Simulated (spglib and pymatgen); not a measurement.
# KAl(MoO4)2 structure problem

```
CELL_PARAMETERS angstrom
      5.63790     0.00000     0.00000
     -2.81895     4.88256     0.00000
      0.00000     0.00000     7.31833
ATOMIC_POSITIONS crystal
  K  0.00000 0.00000 0.50000
  Al 0.00000 0.00000 0.00000
  Mo 0.66667 0.33333 0.22970
  Mo 0.33333 0.66667 0.77030
  O  0.15707 0.84293 0.84568
  O  0.84293 0.15707 0.15432
  O  0.15707 0.31414 0.84568
  O  0.84293 0.68586 0.15432
  O  0.68586 0.84293 0.84568
  O  0.31414 0.15707 0.15432
  O  0.66667 0.33333 0.46894
  O  0.33333 0.66667 0.53106
```

Task: Give the reciprocal lattice vectors (with 2π) and the volume of the Brillouin zone.

Result: rows in 1/Å:
```
1.1145  0.6434  0.0000
0.0000  1.2869  0.0000
0.0000  0.0000  0.8586
```

Zone volume 1.231 Å⁻³.

Task: Reduce the Γ-centred 9×9×6 Monkhorst–Pack mesh by symmetry and time reversal: how many points are left?

Result: 62 of 486.

The structure is the DFT-relaxed one (GGA, GGA+U or r2SCAN) of Materials Project entry mp-19352. (spglib and pymatgen; tolerance 0.01 Å.)
